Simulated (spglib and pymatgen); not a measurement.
Simulated powder pattern, Co Kα, λ = 1.79026 Å (kinematic, ideal powder, no thermal factors, no anomalous dispersion; the 14 strongest lines at most, above 1 %, up to 2θ = 90°):

| 2θ (°) | I/Imax (%) |
|---|---|
| 14.82 | 65 |
| 21.01 | 68 |
| 29.89 | 9.9 |
| 33.51 | 100 |
| 42.78 | 20 |
| 43.72 | 81 |
| 45.51 | 8.6 |
| 48.13 | 12 |
| 48.98 | 28 |
| 58.45 | 45 |
| 66.33 | 26 |
| 71.11 | 47 |
| 77.08 | 11 |
| 82.86 | 35 |

**Question.** Pick the candidate that matches the pattern.
(A) KMn6O12, I4/m (No. 87), a = b = 9.8180 Å, c = 8.6202 Å, α = β = γ = 90.00°
(B) KHO, P2₁ (No. 4), a = 3.9092 Å, b = 3.9775 Å, c = 5.5073 Å, α = γ = 90.00°, β = 109.97°
(C) KMn3O6, C2/c (No. 15), a = 13.1063 Å, b = 5.6711 Å, c = 15.5346 Å, α = γ = 90.00°, β = 92.09°
(D) Ba2MnO4, I4/mmm (No. 139), a = b = 4.0592 Å, c = 13.3012 Å, α = β = γ = 90.00°

**Answer.** A, KMn6O12, I4/m (No. 87), a = b = 9.8180 Å, c = 8.6202 Å, α = β = γ = 90.00°

Other candidates: KHO, DFT-relaxed, Materials Project mp-626716; Ba2MnO4, DFT-relaxed, Materials Project mp-753330; KMn3O6, DFT-relaxed, Materials Project mp-1016190.

Coordinates from mp-757832 of the Materials Project (computed, not measured). Worked out with spglib and pymatgen to 0.01 Å.
